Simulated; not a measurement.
A run for the program: R-BLYP/def2-TZVPP on C2H8BN (SMILES BN(C)C), a point of a torsion scan.

Input for the program:
```yaml
crystal:
  periodic: [false, false, false]
  atoms:
    - {symbol: B, position_ang: [-0.79966344, 1.27675289, 0.53804078]}
    - {symbol: N, position_ang: [-0.10322595, 0.25562244, -0.11377799]}
    - {symbol: C, position_ang: [-0.42742670, -1.14392181, 0.02575308]}
    - {symbol: C, position_ang: [0.49053055, 0.50407707, -1.41595116]}
    - {symbol: H, position_ang: [-1.32483036, 2.14258833, -0.05398822]}
    - {symbol: H, position_ang: [-1.15873661, 1.05012291, 1.63592505]}
    - {symbol: H, position_ang: [-1.17261449, -1.43469482, -0.72215133]}
    - {symbol: H, position_ang: [-0.83755903, -1.33219589, 1.01581997]}
    - {symbol: H, position_ang: [0.46207406, -1.76745800, -0.11377995]}
    - {symbol: H, position_ang: [0.65328832, 1.56973826, -1.55137524]}
    - {symbol: H, position_ang: [1.45448229, -0.00943698, -1.48593014]}
    - {symbol: H, position_ang: [-0.14759632, 0.13747055, -2.22884565]}
basis:
  gaussian:
    orbitals: def2-TZVPP
hamiltonian:
  xc: {name: BLYP}
scf: {lower_state_search: off}
```

Output:

```
WARN dft: RAYON_NUM_THREADS=1 ignored (pool sized by the plan → 1); use --threads N
Functional definition: BLYP
these checks for a lower state are left out or cut short: stability, starts, cluster_reference, orbital_swaps, neighbouring_geometries, increment
integrals: 0.13 GiB planned
1156 factors; their error is unknown
mean field: 1.11 GiB planned
mean field evaluation 1: about -4355.8301 eV, gradient 7.8e1 eV
mean field evaluation 2: about -4306.0282 eV, gradient 1.5e2 eV
mean field evaluation 4: about -4369.8641 eV, gradient 1.4e1 eV
mean field evaluation 8: about -4370.2158 eV, gradient 2.4e-1 eV
mean field evaluation 16: about -4370.1873 eV, gradient 6.2e-4 eV
mean field -4370.18726862 eV, -160.6014199024 hartree, gradient 1.1e-6 eV, S^2 0.000000; 0 other end points of the search recorded, 0 dependent functions left out
reference -4370.18765310 eV, -160.6014340317 hartree; 16, 16 occupied and 220, 220 virtual orbitals, 1156 factors
Total energy: -4370.18765310 eV, -160.6014340317 hartree
Checks for a lower state left out: stability, starts, cluster_reference, orbital_swaps, neighbouring_geometries, increment
```

The run converged.

Cost: about 2.2 core-seconds (a rough figure).
